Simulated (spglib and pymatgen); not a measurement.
Total pair distribution g(r) of the ideal crystal, all pairs weighted alike, broadened by a Gaussian of σ = 0.08 Å:

| r (Å) | g(r) |
|---|---|
| 2.2 | 0.00 |
| 2.3 | 0.10 |
| 2.4 | 0.51 |
| 2.5 | 0.54 |
| 2.6 | 0.12 |
| 2.7 | 0.02 |
| 2.8 | 0.29 |
| 2.9 | 1.59 |
| 3.0 | 3.22 |
| 3.1 | 4.73 |
| 3.2 | 2.78 |
| 3.3 | 0.50 |
| 3.4 | 1.06 |
| 3.5 | 2.50 |
| 3.6 | 1.38 |
| 3.7 | 0.61 |
| 3.8 | 1.02 |
| 3.9 | 0.84 |
| 4.0 | 0.23 |
| 4.1 | 0.55 |
| 4.2 | 0.87 |
| 4.3 | 0.55 |
| 4.4 | 0.94 |
| 4.5 | 0.80 |
| 4.6 | 0.71 |
| 4.7 | 0.56 |
| 4.8 | 0.11 |
| 4.9 | 0.06 |
| 5.0 | 0.47 |
| 5.1 | 0.97 |
| 5.2 | 0.96 |
| 5.3 | 1.30 |
| 5.4 | 0.97 |
| 5.5 | 0.69 |
| 5.6 | 1.95 |
| 5.7 | 2.75 |
| 5.8 | 1.81 |
| 5.9 | 1.23 |
| 6.0 | 0.79 |

Which structure gives this pair distribution?
(A) Nd2ScSi2, P4/mbm (No. 127), a = b = 7.3913 Å, c = 4.4316 Å, α = β = γ = 90.00°
(B) NdSi3Ru, I4mm (No. 107), a = b = 4.2170 Å, c = 9.9232 Å, α = β = γ = 90.00°
(C) LaScSi, I4/mmm (No. 139), a = b = 4.3532 Å, c = 16.2853 Å, α = β = γ = 90.00°
(D) NdScSi, I4/mmm (No. 139), a = b = 4.2883 Å, c = 15.8771 Å, α = β = γ = 90.00°

A, Nd2ScSi2, P4/mbm (No. 127), a = b = 7.3913 Å, c = 4.4316 Å, α = β = γ = 90.00°

Other candidates: NdSi3Ru, DFT-relaxed, Materials Project mp-1069041; LaScSi, DFT-relaxed, Materials Project mp-1024951; NdScSi, DFT-relaxed, Materials Project mp-1077558.

Structure: Materials Project mp-20647, relaxed with DFT. Analysis: spglib and pymatgen, 0.01 Å.
